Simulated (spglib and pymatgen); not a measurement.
Consider the following.

```cif
data_Cs6F14Mn2
_chemical_formula_sum 'Cs6 Mn2 F14'
_space_group_name_H-M_alt 'P 1'
_space_group_IT_number 1
_cell_length_a 8.34322
_cell_length_b 8.34322
_cell_length_c 6.21806
_cell_angle_alpha 90.000
_cell_angle_beta 90.000
_cell_angle_gamma 90.000
loop_
_space_group_symop_operation_xyz
  'x, y, z'
loop_
_atom_site_label
_atom_site_type_symbol
_atom_site_fract_x
_atom_site_fract_y
_atom_site_fract_z
_atom_site_occupancy
Cs1 Cs 0.19171 0.69171 0.50000 1
Cs2 Cs 0.80829 0.30829 0.50000 1
Cs3 Cs 0.30829 0.19171 0.50000 1
Cs4 Cs 0.69171 0.80829 0.50000 1
Cs5 Cs 0.50000 0.50000 0.00000 1
Cs6 Cs 0.00000 0.00000 0.00000 1
Mn1 Mn 0.00000 0.50000 0.00000 1
Mn2 Mn 0.50000 0.00000 0.00000 1
F1 F 0.39190 0.89190 0.79200 1
F2 F 0.60810 0.10810 0.20800 1
F3 F 0.10810 0.39190 0.79200 1
F4 F 0.89190 0.60810 0.20800 1
F5 F 0.60810 0.10810 0.79200 1
F6 F 0.39190 0.89190 0.20800 1
F7 F 0.89190 0.60810 0.79200 1
F8 F 0.10810 0.39190 0.20800 1
F9 F 0.00000 0.00000 0.50000 1
F10 F 0.50000 0.50000 0.50000 1
F11 F 0.84615 0.34615 0.00000 1
F12 F 0.15385 0.65385 0.00000 1
F13 F 0.65385 0.84615 0.00000 1
F14 F 0.34615 0.15385 0.00000 1
```

### Question
Reduce this cell to its standard setting and name the space group.

### Answer
Tetragonal, point group 4/mmm, Pearson symbol tP22; the primitive cell holds 22 atoms. Sites, in one of the equivalent choices of origin:

Space group P4/mbm (No. 127); a = 8.3432 Å, b = 8.3432 Å, c = 6.2181 Å, α = 90.00°, β = 90.00°, γ = 90.00°

```
atom  site  symmetry       x       y       z
----  ----  --------  ------  ------  ------
Cs      4h      m.2m  0.3083  0.1917  0.5000
Cs      2a     4/m..  0.0000  0.0000  0.0000
Mn      2d      m.mm  0.0000  0.5000  0.0000
F       8k       ..m  0.1081  0.3919  0.2080
F       2b     4/m..  0.5000  0.5000  0.5000
F       4g      m.2m  0.3461  0.1539  0.0000
```

Structure: Materials Project mp-17040, relaxed with DFT. By spglib and pymatgen, symprec 0.01 Å.
